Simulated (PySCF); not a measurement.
Excitations are Tamm–Dancoff values on a coarser integration grid. The basis has no diffuse functions, so Rydberg states are missing or too high.

Cartesian coordinates (Å):
```xyz
7

C     -1.5747    -0.0544     0.6603
C     -0.2869    -0.1099     0.3672
B      1.0452    -0.1221     0.0549
O      2.3434    -0.2377    -0.2256
H     -2.1419    -0.9355     0.9939
H     -2.1605     0.8734     0.5895
H      2.7754     0.5861    -0.5140
```
Charge 0, spin multiplicity 1.

Give the dipole moment, HOMO and T1 excitation (TDA) at the level PBE-D3(BJ)/def2-TZVP run with PySCF.


| Item | Value |
|---|---|
| dipole moment | 1.81 D |
| HOMO | -4.69 eV |
| T1 excitation (TDA) | 1.76 eV |
